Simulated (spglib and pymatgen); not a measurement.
Consider the following.

```xyz
8
Lattice="1.9930 1.1506 10.3321 -1.9930 1.1506 10.3321 0.0000 -2.3013 10.3321" Properties=species:S:1:pos:R:3 pbc="T T T"
Ce     0.0000     0.0000    19.1854
Ce     0.0000     0.0000    11.8108
Zn     0.0000     0.0000     6.0780
Zn     0.0000     0.0000    24.9183
P      0.0000     0.0000     3.5239
P      0.0000     0.0000    27.4724
O      0.0000     0.0000    21.5428
O      0.0000     0.0000     9.4535
```

Question: Find the space group, the conventional cell and the occupied Wyckoff positions.

Answer: Trigonal, point group -3m, Pearson symbol hR8; the primitive cell holds 8 atoms. Sites, in one of the equivalent choices of origin:

Space group R-3m, hexagonal axes (No. 166); a = b = 3.9860 Å, c = 30.9962 Å, α = β = 90.00°, γ = 120.00°

```json
[
 {"atom": "Ce", "site": "6c", "symmetry": "3m", "x": "0.0000", "y": "0.0000", "z": "0.3810"},
 {"atom": "Zn", "site": "6c", "symmetry": "3m", "x": "0.0000", "y": "0.0000", "z": "0.1961"},
 {"atom": "P", "site": "6c", "symmetry": "3m", "x": "0.0000", "y": "0.0000", "z": "0.1137"},
 {"atom": "O", "site": "6c", "symmetry": "3m", "x": "0.0000", "y": "0.0000", "z": "0.3050"}
]
```

Coordinates from mp-13207 of the Materials Project (computed, not measured). By spglib and pymatgen, symprec 0.01 Å.
